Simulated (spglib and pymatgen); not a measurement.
Space group Pbam (No. 55); a = 5.8912 Å, b = 11.4038 Å, c = 3.3260 Å, α = 90.00°, β = 90.00°, γ = 90.00°

| atom | site | symmetry | x | y | z |
|---|---|---|---|---|---|
| Yb | 4g | ..m | 0.3738 | 0.1510 | 0.0000 |
| Fe | 4g | ..m | 0.3731 | 0.4171 | 0.0000 |
| B | 4h | ..m | 0.1387 | 0.4677 | 0.5000 |
| B | 4h | ..m | 0.0247 | 0.1904 | 0.5000 |
| B | 4h | ..m | 0.2209 | 0.3175 | 0.5000 |
| B | 4h | ..m | 0.1123 | 0.0464 | 0.5000 |

The cell is strained by +3 % along [010]; perpendicular directions and fractional coordinates are kept.

Q: Which space group has the crystal after this change?

A: Orthorhombic, point group mmm (order 8, from 8), Pearson symbol oP24. Geometry alone; nothing is said of energy. Sites in one of the equivalent settings:

Space group Pbam (No. 55); a = 5.8912 Å, b = 11.7459 Å, c = 3.3260 Å, α = 90.00°, β = 90.00°, γ = 90.00°

```tsv
atom	site	symmetry	x	y	z
Yb	4g	..m	0.3738	0.1510	0.0000
Fe	4g	..m	0.3731	0.4171	0.0000
B	4h	..m	0.1387	0.4677	0.5000
B	4h	..m	0.0247	0.1904	0.5000
B	4h	..m	0.2209	0.3175	0.5000
B	4h	..m	0.1123	0.0464	0.5000
```

Coordinates from mp-977395 of the Materials Project (computed, not measured). By spglib and pymatgen, symprec 0.01 Å.
